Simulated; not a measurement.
# Random alloy of the zinc-blende AlAs-InAs line, x = 0.375 (64 atoms): relaxation and levels of theory

Which bonds does the relaxation leave, and how do the Kohn-Sham gap, forces and pressure change with k-mesh and functional?

Calculated with an electronic-structure code: Kohn-Sham DFT, PBE, PAW (set soft_2), plane waves; cutoff 420 eV, k-mesh 2×2×2, fermi-dirac smearing of 0.1 eV.

**The cell**

The cell holds 64 atoms: 20 Al, 32 As and 12 In. Cell: a = 11.805 Å, b = 11.805 Å, c = 11.805 Å, α = 90.0°, β = 90.0°, γ = 90.0°. It derives from AlAs (zinc-blende AlAs-InAs) and InAs, repeated 2×2×2. Zinc-blende AlAs-InAs: 64 atoms, 12 of 32 Al sites given to In at random, cell and internal coordinates interpolated linearly between the end members (Vegard's rule); not relaxed, displaced by a Gaussian of 0.02 Å. Lattice constants are starting values near those of PBE.

Cell and atoms were relaxed with PBE. The walk converged after 4 steps by the program's count, with a largest force component of 0.00482 eV/Å; it began at an r.m.s. force component of 0.60 eV/Å. The edges went from 11.805, 11.805, 11.805 to 11.781, 11.781, 11.782 Å, and the volume from 25.705 to 25.549 Å³ an atom (-0.6 %).

The input of the reference single point:

```yaml
crystal:
  lattice:
    - [11.78102, -0.00147, 0.00149]
    - [-0.00147, 11.78062, 0.00097]
    - [0.00149, 0.00097, 11.78171]
  atoms:
    - { symbol: Al, position: [0.99779, 0.00023, 0.99732] }
    - { symbol: As, position: [0.12621, 0.12376, 0.11044] }
    - { symbol: In, position: [0.00066, 0.24988, 0.24992] }
    - { symbol: As, position: [0.12413, 0.37771, 0.38961] }
    [... 58 atom lines left out ...]
    - { symbol: Al, position: [0.75417, 0.74306, 0.4976] }
    - { symbol: As, position: [0.87789, 0.86892, 0.61734] }
kpoints:
  mp_grid: { grid: [2, 2, 2] }
hamiltonian:
  xc: pbe
scf:
  occupations: { method: fermi_dirac, width: 0.1 }
output:
  forces: true
  stress: true
  populations: true
  dos:
    method: { smearing: { sigma: 0.08 } }
    de: 0.05
    projected: { site_lists: { Al: [Al], As: [As], In: [In] } }
  eigenvalues: true
  write_density: true
  write_potential: true
  volumetric_format: npy
```

**Bonds after relaxation**

Bonds by pair of elements; cutoffs follow the first minimum of g(r), held within bounds set by covalent radii, and pairs that aren't listed don't count as bonded:

```
pair A-B  cutoff (Å)  bonds  mean length (Å)  spread (Å)  shortest (Å)  B about A  A about B
   As-Al        2.93     80             2.50       0.015          2.46        2.5          4
   As-In        3.08     48             2.65       0.012          2.63        1.5          4
```

How many atoms have how many bonded neighbours:

```
element  mean   4
     Al     4  20
     As     4  32
     In     4  12
```

**Levels of theory**

Single points at the relaxed geometry:

| functional | k-mesh | Kohn-Sham gap (eV) | pressure (GPa) | r.m.s. force component (eV/Å) | SCF cycles | time |
| --- | --- | --- | --- | --- | --- | --- |
| PBE | 2×2×2 | 0.807 | 0.00 | 0.002 | 9 | 9.9 s |
| PBE | 3×3×3 | 0.807 | 0.01 | 0.002 | 9 | 14 s |
| PBEsol | 2×2×2 | 0.731 | -2.18 | 0.032 | 9 | 7.3 s |

The gap is that between the highest filled and lowest empty Kohn-Sham level on the run's k-points.

**Findings**

The Kohn-Sham gap is 0.81 eV with PBE on the 2×2×2 mesh and 0.81 eV on 3×3×3. On the reference's mesh the gap changes with PBEsol by -0.08 eV. Against the reference the pressure changes with PBEsol by -2.2 GPa; a negative change means a smaller volume than PBE would take. The denser mesh moves the energy by -1.4 meV/atom and the pressure by +0.02 GPa.

Limits: All single points share the geometry relaxed with PBE. One random arrangement of the atoms on their sites. Spin–orbit coupling is left out; it splits the top valence bands of compounds with Ge, As, Se, Sb or Te and narrows their gaps.

Wall times in the study that this comes from, which may hold more runs than are used here (Al5In3As8, 64 atoms, cutoff 420 eV), all on 1 × NVIDIA H100 80GB HBM3 with 6 threads of AMD EPYC 7R13 (Zen 3), shared host:

| run | level | k-mesh | wall time |
| --- | --- | --- | --- |
| SCF | PBE | 2×2×2 | 5.1 s |
| cell relaxation | PBE | 2×2×2 | 19 s |
| SCF and DOS | PBE | 2×2×2 | 9.9 s |
| SCF and DOS | PBE | 3×3×3 | 14 s |
| SCF and DOS | PBEsol | 2×2×2 | 7.3 s |

[Logs are printed without paths, hosts, clocks, repeated set-up lines and the standing remarks that a program may print on its own settings, such as how far it seeks lower states.]

[Hosts, paths, dates, database ids (printed as entryN), source tags and the programs' standing remarks are cut or masked in the printed files.]
